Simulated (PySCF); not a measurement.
Gas-phase reaction: SnH2 + 3 SnF4 = 2 H + 4 SnF3

Method: PySCF energies plus ideal-gas RRHO corrections (1 bar). † marks an energy on the PBE0/def2-TZVP geometry and frequencies. Open shells (unrestricted): H (multiplicity 2), SnF3 (multiplicity 2); the rest are closed-shell singlets. B3LYP is the form with VWN-RPA correlation. Sn: scalar-relativistic def2 core potential, no spin-orbit coupling. SnH2, SnF3: computed as isolated molecules; such fragments, hydroxides, amides, oligomers or adducts are transient or little studied in the gas. The harmonic model lacks anharmonicity and excited electronic states, which grow with temperature; levels with a mode under 35 cm⁻¹ are left out.

ΔH° and ΔS° at 298 K: B3LYP/def2-TZVP† 546 kJ, 290 J/K; HF/def2-TZVP† 442 kJ, 290 J/K; M06-2X/def2-TZVP† 549 kJ, 290 J/K.

Problem. With the heat capacities included, give log10 K (1 bar) at 600, 1000, 1200, 1600, 1800 K from B3LYP/def2-TZVP†, HF/def2-TZVP†, M06-2X/def2-TZVP†.

Solution. 
```json
[
 {"T (K)": "600", "B3LYP/def2-TZVP†": "-32.2", "HF/def2-TZVP†": "-23.1", "M06-2X/def2-TZVP†": "-32.5"},
 {"T (K)": "1000", "B3LYP/def2-TZVP†": "-13.0", "HF/def2-TZVP†": "-7.5", "M06-2X/def2-TZVP†": "-13.1"},
 {"T (K)": "1200", "B3LYP/def2-TZVP†": "-8.2", "HF/def2-TZVP†": "-3.6", "M06-2X/def2-TZVP†": "-8.3"},
 {"T (K)": "1600", "B3LYP/def2-TZVP†": "-2.2", "HF/def2-TZVP†": "1.2", "M06-2X/def2-TZVP†": "-2.3"},
 {"T (K)": "1800", "B3LYP/def2-TZVP†": "-0.2", "HF/def2-TZVP†": "2.8", "M06-2X/def2-TZVP†": "-0.3"}
]
```
